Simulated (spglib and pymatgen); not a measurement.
Simulated powder pattern, Co Kα, λ = 1.79026 Å (kinematic, ideal powder, no thermal factors, no anomalous dispersion; the 14 strongest lines at most, above 1 %, up to 2θ = 90°):

| 2θ (°) | I/Imax (%) |
|---|---|
| 20.93 | 44 |
| 29.87 | 23 |
| 33.00 | 9.2 |
| 33.62 | 100 |
| 35.51 | 8.7 |
| 39.70 | 12 |
| 42.61 | 12 |
| 44.20 | 13 |
| 44.24 | 13 |
| 45.62 | 17 |
| 50.82 | 17 |
| 52.94 | 8.6 |
| 53.01 | 8.8 |
| 70.67 | 9.6 |

Question: Which structure gives this pattern?
A. Bi2Te2S, R-3m, hexagonal axes (No. 166), a = b = 4.2774 Å, c = 31.2757 Å, α = β = 90.00°, γ = 120.00°
B. Dy4Te3S4, C2/m (No. 12), a = 6.7289 Å, b = 13.8533 Å, c = 6.7172 Å, α = γ = 90.00°, β = 103.29°
C. Bi3Te2S, P-3m1 (No. 164), a = b = 4.3786 Å, c = 24.5876 Å, α = β = 90.00°, γ = 120.00°
D. Dy2TeS2, Immm (No. 71), a = 4.1855 Å, b = 5.3440 Å, c = 13.4501 Å, α = β = γ = 90.00°

Answer: B, Dy4Te3S4, C2/m (No. 12), a = 6.7289 Å, b = 13.8533 Å, c = 6.7172 Å, α = γ = 90.00°, β = 103.29°

Other candidates: Bi2Te2S, DFT-relaxed, Materials Project mp-27910; Bi3Te2S, DFT-relaxed, Materials Project mp-1103410; Dy2TeS2, DFT-relaxed, Materials Project mp-1225289.

Structure: Materials Project mp-1095296, relaxed with DFT. (spglib and pymatgen; tolerance 0.01 Å.)
